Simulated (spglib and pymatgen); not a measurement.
**Rb3NiO2 structure problem**

Rb3NiO2: tetragonal, a = 6.3375 Å, b = 6.3375 Å, c = 7.5706 Å, α = 90.00°, β = 90.00°, γ = 90.00°.

**Question.** Compute d for (3 3 -1) and (010) and their interplanar angle.

**Answer.** d(3 3 -1) = 1.466 Å, d(010) = 6.337 Å, angle between normals 46.1°; both lie in the zone [103].

**Question.** Give the spacings of the planes (130) and (210) and the angle between them.

**Answer.** d(130) = 2.004 Å, d(210) = 2.834 Å, angle between normals 45.0°; both lie in the zone [0 0 -1].

**Question.** Compute d for (-1 2 3) and (3 0 -2) and their interplanar angle.

**Answer.** d(-1 2 3) = 1.885 Å, d(3 0 -2) = 1.845 Å, angle between normals 128.6°; both lie in the zone [-4 7 -6].

Structure: Materials Project mp-1103360, relaxed with DFT. Worked out with spglib and pymatgen to 0.01 Å.
